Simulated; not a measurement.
## Worked example: self-consistent single point of Ir (P1, 4 atoms in the cell) in the unnamed code

Computed with PBE (plane waves, PAW; the unnamed code).

The input file:

Input for the unnamed code:
```yaml
crystal:
  lattice:
    - [2.72886000, 0.00000000, 0.00000000]
    - [-1.36443000, 2.36326200, 0.00000000]
    - [0.00000000, 0.00000000, 8.78012400]
  atoms:
    - { symbol: Ir, position_ang: [0.06191238, -0.05574935, 0.02166057] }
    - { symbol: Ir, position_ang: [-0.01742923, -0.02882234, 4.51651335] }
    - { symbol: Ir, position_ang: [-0.04506439, 1.66479519, 2.07259217] }
    - { symbol: Ir, position_ang: [1.36500852, 0.78303850, 6.55941992] }
kpoints:
  mp_grid: { grid: [11, 11, 3], shift: [0.5, 0.5, 0.5] }
hamiltonian:
  xc: pbe
  pseudopotentials: { kind: paw }
scf:
  occupations: { method: cold, width: 0.05 eV }
output:
  forces: true
  eigenvalues: true
  stress: true
```

Output (repeated stretches shortened):

```
WARN basis.ecutwfc = 420 eV, the default
WARN dft: RAYON_NUM_THREADS=1 ignored (pool sized by the plan → 1); use --threads N
Pseudopotentials: kind: paw
Pseudopotential: Ir, paw, valence charge 17
Crystal: 4 atoms, lattice volume = 56.623 Å³
Basis set: ecut = 420 eV, 1103 PW (Γ), exchange–correlation on 40×40×120 points (8 copies of the dense FFT grid, shifted against one another)
Bands: 41, of which v1, the nominal top of the filled ones, is band 34 counted from 1 (33 counted from 0)
Symmetry: 1 space group operations
Space group: P1 (ITA 1), of the structure as read, at distance tolerance 3.8e-5 Å
k-points: 182 of 363 (time reversal used)
Initial density: superposition of atomic densities (neutral atoms: chi_scale 0, normalization atom), corrected by the library's trained network
Initial wavefunctions: pseudopotential atomic-orbital guess
Eigensolver: davidson
Functional: x = pbe(κ = 0.804, μ = 0.2195149727645171), c = pbe(β = 0.06672455060314922)
SCF iter   1: F=—  HF=-47740.521116 eV  |F-HF|=—  |Δ(HF+E_count)|=         —  Δρ=1.03e-2  dr2=1.66e-1  ethr=1.77e-3  ⟨swp⟩=6.2  Hψ=25730  notcnv=0  defer=10
all-band conjugate gradients solve this SCF's bands
preconditioner: auto → Kerker (q_TF=auto, 2.813 Å⁻¹)
SCF iter   2: F=—  HF=-47740.522060 eV  |F-HF|=—  |Δ(HF+E_count)|=   9.44e-4  S|Δr|=    0.00e0  Δρ=5.69e-3  dr2=5.91e-2  ethr=2.44e-4  ⟨swp⟩=1.1  Hψ=8935  notcnv=0  defer=17
SCF iter   3: F=—  HF=-47740.521698 eV  |F-HF|=—  |Δ(HF+E_count)|=   3.62e-4  S|Δr|=    0.00e0  Δρ=6.77e-4  dr2=1.72e-3  ethr=8.69e-5  ⟨swp⟩=1.0  Hψ=7231  notcnv=0  defer=17
SCF iter   4: F=—  HF=-47740.521555 eV  |F-HF|=—  |Δ(HF+E_count)|=   1.43e-4  S|Δr|=    0.00e0  Δρ=2.02e-4  dr2=1.18e-4  ethr=2.53e-6  ⟨swp⟩=1.7  Hψ=8851  notcnv=0  defer=17
SCF iter   5: F=—  HF=-47740.521550 eV  |F-HF|=—  |Δ(HF+E_count)|=   5.17e-6  S|Δr|=    0.00e0  Δρ=5.87e-5  dr2=5.19e-6  ethr=1.73e-7  ⟨swp⟩=1.0  Hψ=7243  notcnv=0  defer=17
SCF iter   6: F=—  HF=-47740.521529 eV  |F-HF|=—  |Δ(HF+E_count)|=   2.12e-5  S|Δr|=    0.00e0  Δρ=1.22e-5  dr2=8.91e-8  ethr=1.47e-10  ⟨swp⟩=6.8  Hψ=32915  notcnv=0
SCF iter   7: F=-47740.521529 eV  HF=-47740.521529 eV  |F-HF|=4.93e-9  |Δ(HF+E_count)|=   3.37e-9  S|Δr|=    0.00e0  Δρ=2.71e-6  dr2=7.81e-9  ethr=1.31e-10  ⟨swp⟩=2.1  Hψ=23841  notcnv=0
SCF 1 converged in 7 iterations: F = -47740.521529 eV  dr2 = 7.81e-9
SCF converged after 7 iterations
Stability not checked (fill_not_monotonic)
Free energy (F): -47740.521529 eV
Harris-Foulkes:  -47740.521529 eV  (|F-HF|=4.93e-9)
Internal energy: -47740.521672 eV  (E = F + TS)
E sigma→0 (E₀):  -47740.521577 eV
Entropy (-TS):   0.000144 eV (0.036 meV/atom)
Fermi energy:    25.869078 eV
--- Per-component energies (eV) ---
  E_band       = -332.216207
  E_kinetic    = 2497.093724
  E_local      = -4370.570801  (includes V_loc(G=0)·N_el)
  E_nonlocal   = 291.083967
  E_hartree    = 1690.619754
  E_xc         = -1073.684407
  E_vxc        = -1202.844903  (∫ρ·V_xc dr)
  E_paw        = -36894.229450  (= ΣΔE_a)
  E_vpaw       = -928.217924  (= ΣTr[D̂ρ^β])
  E_aug_tail   = 0.000237  (compensation charges beyond the density's cutoff)
  E_ewald      = -9880.834696
  E_smearing   = 0.000144  (= −TS)
  E_closure    = 0.000000  (closes the sum)
  Σ components = -47740.521529   (vs F -47740.521529, Δ=0.00e0)
--- Forces (eV/Å), atoms counted from 1 ---
  atom   1  Ir    -0.65472296     0.66234095    -1.97890838
  atom   2  Ir     0.06153430     0.19255206    -3.04986472
  atom   3  Ir     0.62515979    -0.76559318     3.18465575
  atom   4  Ir    -0.03197141    -0.08929969     1.84411861
  max |Σ_I F_I| component: 1.26e-6 eV/Å
--- Stress (GPa, compression-positive) ---
       11.284971      -0.128580       2.695451
       -0.128580      10.902009      -3.328334
        2.695450      -3.328334      26.221799
  P = ⅓ Tr σ = 16.1363 GPa (161.363 kbar)
  The stress holds the Pulay correction. Without it, at fixed plane waves, as pw.x and ABINIT print it: P = 16.0465 GPa
--- Band table (eV; the first three rows and the last of 182) ---
  k-point 0: bands = ["-67.1658", "-67.0963", "-66.9436", "-66.9066", "-24.4479", "-24.1902", "-23.8297", "-23.7782", "-23.7544", "-23.7172", "-23.6630", "-23.5549", "-23.5450", "-23.5272", "-23.5154", "-23.4978", "14.9691", "16.5811", "17.6043", [...]
  k-point 1: bands = ["-67.1658", "-67.0964", "-66.9434", "-66.9067", "-24.4173", "-24.2510", "-23.8170", "-23.7761", "-23.7291", "-23.6951", "-23.6480", "-23.5802", "-23.5484", "-23.5396", "-23.5205", "-23.4988", "15.3914", "15.7755", "17.7957", [...]
  k-point 2: bands = ["-67.1658", "-67.0963", "-66.9436", "-66.9066", "-24.4479", "-24.1902", "-23.8292", "-23.7789", "-23.7562", "-23.7169", "-23.6601", "-23.5549", "-23.5485", "-23.5262", "-23.5136", "-23.4986", "14.9690", "16.5818", "17.6036", [...]
  k-point 181: bands = ["-67.1207", "-67.0538", "-66.9084", "-66.8749", "-24.4289", "-24.3686", "-24.3052", "-24.2319", "-23.9353", "-23.9094", "-23.8179", "-23.8105", "-23.7008", "-23.6681", "-23.6369", "-23.5895", "17.9290", "18.1017", "18.2514", [...]
```

The run converged in 7 iterations.

The starting cell was generated: these elements placed on a structure prototype, without a prior relaxation; it need not be a known phase or ordering of this composition. Its atoms were displaced at random. Spin-orbit coupling is off. Spin polarisation is off. With a pressure of about 16 GPa the cell is away from its equilibrium volume at this level. Forces in this geometry exceed 1 eV/Å. The unnamed code's pressure includes its estimate of the finite-basis (Pulay) stress.
